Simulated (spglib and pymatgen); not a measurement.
Here is the system:

```cif
data_FeO8RuSr4
_chemical_formula_sum 'Sr4 Fe1 Ru1 O8'
_space_group_name_H-M_alt 'P 1'
_space_group_IT_number 1
_cell_length_a 6.92998
_cell_length_b 6.92998
_cell_length_c 5.59753
_cell_angle_alpha 90.000
_cell_angle_beta 90.000
_cell_angle_gamma 132.356
loop_
_space_group_symop_operation_xyz
  'x, y, z'
loop_
_atom_site_label
_atom_site_type_symbol
_atom_site_fract_x
_atom_site_fract_y
_atom_site_fract_z
_atom_site_occupancy
Sr1 Sr 0.64572 0.35428 0.00000 1
Sr2 Sr 0.35428 0.64572 0.00000 1
Sr3 Sr 0.14451 0.85549 0.50000 1
Sr4 Sr 0.85549 0.14451 0.50000 1
Fe1 Fe 0.00000 0.00000 0.00000 1
Ru1 Ru 0.50000 0.50000 0.50000 1
O1 O 0.74760 0.74760 0.25340 1
O2 O 0.25240 0.25240 0.74660 1
O3 O 0.25240 0.25240 0.25340 1
O4 O 0.74760 0.74760 0.74660 1
O5 O 0.83867 0.16133 0.00000 1
O6 O 0.16133 0.83867 0.00000 1
O7 O 0.33996 0.66004 0.50000 1
O8 O 0.66004 0.33996 0.50000 1
```

### Question
Reduce this cell to its standard setting and name the space group.

### Answer
Orthorhombic, point group mmm, Pearson symbol oS28; the primitive cell holds 14 atoms. Sites, in one of the equivalent choices of origin:

Space group Cmmm (No. 65); a = 5.598 Å, b = 12.679 Å, c = 5.598 Å, α = 90.00°, β = 90.00°, γ = 90.00°

```csv
atom,site,symmetry,x,y,z
Sr,4i,m2m,0.0000,0.3543,0.0000
Sr,4j,m2m,0.5000,0.3555,0.5000
Fe,2a,mmm,0.0000,0.0000,0.0000
Ru,2c,mmm,0.0000,0.5000,0.5000
O,8o,.m.,0.2524,0.0000,0.2534
O,4i,m2m,0.0000,0.1613,0.0000
O,4j,m2m,0.5000,0.1600,0.5000
```

Structure: Materials Project mp-1218399, relaxed with DFT. Worked out with spglib and pymatgen to 0.01 Å.
